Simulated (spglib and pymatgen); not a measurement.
Given:

```yaml
crystal:
  lattice:
    - [4.60752, 0.00000, 0.00000]
    - [-2.30376, 3.99023, 0.00000]
    - [0.00000, 0.00000, 7.41894]
  atoms:
    - { symbol: Dy, position: [0.00000, 0.00000, 0.50000] }
    - { symbol: Dy, position: [0.00000, 0.00000, 0.00000] }
    - { symbol: Cu, position: [0.66667, 0.33333, 0.25000] }
    - { symbol: Cu, position: [0.33333, 0.66667, 0.75000] }
    - { symbol: Pb, position: [0.66667, 0.33333, 0.75000] }
    - { symbol: Pb, position: [0.33333, 0.66667, 0.25000] }
```

Task: Reduce this cell to its standard setting and name the space group.

Result: Hexagonal, point group 6/mmm, Pearson symbol hP6; the primitive cell holds 6 atoms. Sites, in one of the equivalent choices of origin:

Space group P6₃/mmc (No. 194); a = b = 4.608 Å, c = 7.419 Å, α = β = 90.00°, γ = 120.00°

| atom | site | symmetry | x | y | z |
|---|---|---|---|---|---|
| Dy | 2a | -3m. | 0.0000 | 0.0000 | 0.0000 |
| Cu | 2d | -6m2 | 0.6667 | 0.3333 | 0.2500 |
| Pb | 2c | -6m2 | 0.3333 | 0.6667 | 0.2500 |

Structure: Materials Project mp-1077175, relaxed with DFT. Worked out with spglib and pymatgen to 0.01 Å.
